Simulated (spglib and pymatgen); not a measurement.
An unreduced description of a crystal follows.

```
CELL_PARAMETERS angstrom
     14.62260     8.67344     4.28879
     14.64214     6.84386    -1.95850
     -1.72721     1.61710    -7.26214
ATOMIC_POSITIONS crystal
  Pt 0.90899 0.75353 0.37920
  Pt 0.81354 0.42796 0.37920
  Pt 0.90535 0.95392 0.87920
  Pt 0.40535 0.71838 0.87920
  Pt 0.22173 0.13754 0.87920
  Pt 0.40899 0.91149 0.37920
  Pt 0.72173 0.90200 0.87920
  Pt 0.21809 0.94443 0.37920
  Pt 0.71809 0.10239 0.37920
  Pt 0.52800 0.04479 0.37920
  Pt 0.59908 0.47371 0.37920
  Pt 0.31354 0.42796 0.37920
  Pt 0.09908 0.81113 0.37920
  Pt 0.02800 0.38221 0.37920
  Sc 0.28820 0.66217 0.87920
  Sc 0.59894 0.68143 0.87920
  Sc 0.52814 0.25223 0.87920
  Sc 0.09894 0.60369 0.87920
  Sc 0.83888 0.61149 0.87920
  Sc 0.78820 0.24443 0.87920
  Sc 0.33888 0.19375 0.87920
  Sc 0.02814 0.17449 0.87920
  Si 0.97310 0.07611 0.37920
  Si 0.65398 0.77981 0.37920
  Si 0.47310 0.46069 0.37920
  Si 0.15398 0.39523 0.37920
```

Q: Find the space group, the conventional cell and the occupied Wyckoff positions.

A: Orthorhombic, point group mmm, Pearson symbol oP26; the primitive cell holds 26 atoms. Sites, in one of the equivalent choices of origin:

Space group Pbam (No. 55); a = 6.510 Å, b = 16.281 Å, c = 3.995 Å, α = β = γ = 90.00°

```csv
atom,site,symmetry,x,y,z
Sc,4g,..m,0.2854,0.4611,0.0000
Sc,4g,..m,0.0253,0.2089,0.0000
Si,4h,..m,0.3404,0.1923,0.5000
Pt,4g,..m,0.4082,0.1178,0.0000
Pt,4h,..m,0.0955,0.0790,0.5000
Pt,2d,..2/m,0.0000,0.5000,0.5000
Pt,4h,..m,0.2145,0.3313,0.5000
```

The structure is the DFT-relaxed one (GGA, GGA+U or r2SCAN) of Materials Project entry mp-1193821. Worked out with spglib and pymatgen to 0.01 Å.
